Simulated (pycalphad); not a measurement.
An equivalent pycalphad script:

```python
from pycalphad import Database, equilibrium, calculate, variables as v
import numpy as np
db = Database('COST507.tdb')
comps = ['SN', 'AL', 'VA']
phases = ['BCT_A5', 'FCC_A1', 'LIQUID']
eq = equilibrium(db, comps, phases, {v.X('AL'): 0.062, v.T: np.arange(650, 299, -10), v.P: 101325, v.N: 1}, output=['HM', 'SM'])
```

Source of the numbers: pycalphad with the COST 507 light-alloy database (1999); pressure 1 atm. The database dates from 1999; later assessments differ in places, in temperatures and in the compounds included. Amounts are mole fractions of atoms.

Results at three of the temperatures:

```
T = 570.00 K, P = 101325 Pa, N = 1 mol of atoms
G = -32139 J/mol, H = 15456 J/mol, S = 83.50 J/(mol K)  (SER reference)
chemical potentials (J/mol): Sn -33033, Al -18615
phase             fraction      x(Sn)      x(Al)
LIQUID              0.9805     0.9567     0.0433
FCC_A1              0.0195   0.000134     0.9999
```

```
T = 470.00 K, P = 101325 Pa, N = 1 mol of atoms
G = -24579 J/mol, H = 5023 J/mol, S = 62.98 J/(mol K)  (SER reference)
chemical potentials (J/mol): Sn -25254, Al -14357
phase             fraction      x(Sn)      x(Al)
BCT_A5              0.9443     0.9933     0.0067
FCC_A1              0.0557    1.7e-05     1.0000
```

```
T = 420.00 K, P = 101325 Pa, N = 1 mol of atoms
G = -21516 J/mol, H = 3469 J/mol, S = 59.49 J/(mol K)  (SER reference)
chemical potentials (J/mol): Sn -22116, Al -12435
phase             fraction      x(Sn)      x(Al)
BCT_A5              0.9409     0.9969     0.0031
FCC_A1              0.0591   3.64e-06     1.0000
```

Changes of the phase set, refined by bisection:

```csv
T (°C),phases above,phases below
331.8,liquid,fcc + liquid
229.2,fcc + liquid,bct (Sn) + fcc
```

FCC_A1 is fcc; BCT_A5 is bct (Sn).
